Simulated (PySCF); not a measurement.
trifluoroiodomethane (CF3I), SMILES FC(F)(I)F. The structure is a stationary point at PBE-D3(BJ)/def2-SVP. The def2 effective core potentials stand for the cores of I; spin–orbit coupling is left out.

Method: PBE-D3(BJ)/def2-SVP run with PySCF.

Harmonic wavenumbers (cm⁻¹): 256, 256, 264, 525, 525, 726, 1036, 1203, 1203. Rotational constants (GHz): 5.628, 1.475, 1.475; symmetry number 3.

Problem. Work out the zero-point energy and the ideal-gas rigid-rotor harmonic-oscillator thermochemistry at 298.15 K and 1 atm.

Solution. ZPE = ½ Σ hcν = ½ × 5996 cm⁻¹ = 35.86 kJ/mol. H − E(el) = 51.04 kJ/mol. Entropy in J/(mol K): translation 174.57, rotation 106.61, vibration 27.81, total 308.99. G − E(el) = -41.09 kJ/mol. Cp = 71.57 J/(mol K).
